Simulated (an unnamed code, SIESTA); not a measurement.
IrRu (P1, 2 atoms in the cell) computed with different codes at matched settings

Self-consistent single point.

```
CELL_PARAMETERS angstrom
      2.72491     0.00000     0.00000
     -1.36245     2.35984     0.00000
      0.00000     0.00000     4.33070
ATOMIC_POSITIONS crystal
  Ru 0.64266 0.33724 0.00432
  Ir 0.02401 0.99609 0.49568
```

Shared settings, as the unnamed code writes them: kpoints.mp_grid.grid = 11 11 6; magnetization.spin_orbit = true; scf.occupations.method = fermi_dirac; scf.occupations.width = 0.01 Ry. Potentials and cutoffs stand in the table.

```tsv
code	model	pressure (GPa)	largest force (eV/Å)	cutoff
SIESTA	GGA PBEsol with spin-orbit coupling, numerical atomic orbitals TZP, PseudoDojo PBEsol fully relativistic norm-conserving potentials (rewritten from UPF to PSML)	–	1.278	grid 400 Ry
unnamed code	PBEsol with spin-orbit coupling, PAW files made with PBE	-4.25	1.116	default
```

A dash marks a value that a program does not give, or that is left out as unsure.

The spread over the programs that give each value: largest force within 0.162 eV/Å.

SIESTA uses small atom-centred bases, whose incompleteness enters pressures, forces and empty levels differently from a plane-wave cutoff.

The starting cell comes from a database of computed structures (which also holds hypothetical and non-ambient phases and stackings), without a prior relaxation at this level. Its atoms were displaced at random from the sites of space group no. 187.

Keys are those of the unnamed code.
